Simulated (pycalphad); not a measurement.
All values are pycalphad results on the COST 507 light-alloy database (1999) (1 atm), not direct measurements. These are 1990s assessments: newer ones move some temperatures and phases. Amounts are mole fractions of atoms. Kinetics are ignored, which matters at the lower temperatures.

**Question.** Give the equilibrium state of Ti-0.66Fe (at.%) at 1070 K.

**Answer.** hcp, fraction 0.816, with 0.05 Fe at.%; bcc, fraction 0.184, with 3.4 Fe at.%.

**Question.** Give the equilibrium state of Ti-0.66Fe (at.%) at 790 K.

**Answer.** hcp, fraction 0.987, with 0.03 Fe at.%; FETI, fraction 0.013, with 50.0 Fe at.%.

Database names, with the compositions (at.%) that they take in these runs: FETI: Ti 50 Fe 50.
